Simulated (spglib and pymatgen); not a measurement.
**Nd(P3Os)4: one structure**

An unreduced description of a crystal follows.

```
Nd(P3Os)4
1.0
   -6.98549    -0.15246    -0.55738
    4.98359     4.16194    -4.83218
   -0.11227   -10.60421     4.30745
Nd Os P
1 4 12
Cartesian
  0.38956  -0.74773  -1.84355
 -5.59498  -2.90493   0.29385
 -5.65112  -8.20704   2.44758
 -3.10319  -0.82396  -2.12224
 -3.15932  -6.12607   0.03149
  4.18100   2.29683  -4.02468
 -2.14165  -6.61637   2.11066
 -1.97897  -2.60398  -1.04210
 -0.75079  -8.45576   1.96084
  2.75808   1.10851  -2.64500
  1.61714  -6.60137   1.15909
 -3.40188  -3.79229   0.33758
 -2.17510  -9.64525   3.34187
  0.22492  -4.76017   1.30905
 -4.42940  -0.89724  -0.16397
 -0.95030  -5.49831  -0.53874
  1.41763  -3.64391  -1.34049
```

Problem. Reduce this cell to its standard setting and name the space group.

Solution. Cubic, point group m-3, Pearson symbol cI34; the primitive cell holds 17 atoms. Sites, in one of the equivalent choices of origin:

Space group Im-3 (No. 204); a = b = c = 8.094 Å, α = β = γ = 90.00°

| atom | site | symmetry | x | y | z |
|---|---|---|---|---|---|
| Nd | 2a | m-3. | 0.0000 | 0.0000 | 0.0000 |
| P | 24g | m.. | 0.0000 | 0.3572 | 0.1429 |
| Os | 8c | .-3. | 0.2500 | 0.2500 | 0.2500 |

Coordinates from mp-1188451 of the Materials Project (computed, not measured). Analysis: spglib and pymatgen, 0.01 Å.
